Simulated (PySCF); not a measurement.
Gas-phase reaction: 3 GaHCl₂ ⇌ GaH₂Cl + HCl + 2 GaCl₂

Energies from PySCF, thermal terms from the rigid-rotor harmonic-oscillator model, ideal gas at 1 bar. † marks an energy on the PBE0/def2-TZVP geometry and frequencies; other levels use their own. MP2 freezes the core. 6-31G* has spherical d functions here. Open shells (unrestricted): GaCl₂ (multiplicity 2); the rest are closed-shell singlets. B3LYP is the form with VWN-RPA correlation. Ga: all electrons, no relativistic terms. GaHCl₂, GaH₂Cl, GaCl₂: computed as isolated molecules; such fragments, hydroxides, amides, oligomers or adducts are transient or little studied in the gas. MP2 isn't extrapolated to the basis-set limit; its ΔH°(298 K) is 346.4 kJ in def2-SVP and 343.1 kJ in def2-TZVPP. The harmonic model lacks anharmonicity and excited electronic states, which grow with temperature; levels with a mode under 35 cm⁻¹ are left out. Soft modes under 120 cm⁻¹ make the harmonic entropy rough for GaCl₂.

```
level               ΔE electronic, kJ  ΔH°(298 K), kJ  ΔS°(298 K), J/K  ΔG°(1000 K), kJ
------------------  -----------------  --------------  ---------------  ---------------
B3LYP/6-31G*                      290             287              157              134
HF/6-31G*                         276             274              156              121
M06-2X/def2-TZVP†                 321             318              156              166
MP2/def2-TZVPP†                   346             343              156              191
PBE0/def2-SVP†                    323             321              156              169
LDA/def2-TZVP†                    342             340              156              187
ωB97X-V/def2-TZVP†                345             343              156              191
```
ΔH° is lowest at HF/6-31G* and highest at MP2/def2-TZVPP†. No reference value is set beside these.
